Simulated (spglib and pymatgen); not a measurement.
**Yb$_{2}$MnSe$_{4}$: one structure**

A powder of Yb₂MnSe₄ is cubic.

Simulated powder pattern, Cu Kα, λ = 1.54184 Å (kinematic, ideal powder, no thermal factors, no anomalous dispersion; the 18 strongest lines at most, above 1 %, up to 2θ = 90°):

```csv
2θ (°),I/Imax (%)
13.37,32
25.75,81
31.18,96
34.06,21
40.87,27
44.67,100
46.84,10
52.28,12
55.48,25
57.34,6.4
62.14,24
65.02,16
66.72,5.0
71.16,9.9
73.87,32
75.48,5.2
82.34,33
88.05,7.3
```

Problem. What lattice and cell parameters give these lines?

Solution. With 1/d² = (h² + k² + l²)/a², the values of sin²θ stand in the ratios 3 : 11 : 16 : 19 : 27 : 32 : 35 : 43 : 48 : 51 : 59 : 64 : 67 : 75 : 80 : 83 : 96 : 107. Centring F, a = b = c = 11.475 Å, α = β = γ = 90.00°. Lines: 13.37° (111), 25.75° (311), 31.18° (400), 34.06° (331), 40.87° (511)+(333), 44.67° (440), 46.84° (531), 52.28° (533), 55.48° (444), 57.34° (711)+(551), 62.14° (731)+(553), 65.02° (800), 66.72° (733), 71.16° (751)+(555), 73.87° (840), 75.48° (753)+(911), 82.34° (844), 88.05° (773)+(951). The structure behind the pattern has space group Fd-3m, origin choice 1 (No. 227); the lines alone need not fix it.

The structure is the DFT-relaxed one (GGA, GGA+U or r2SCAN) of Materials Project entry mp-19719. (spglib and pymatgen; tolerance 0.01 Å.)
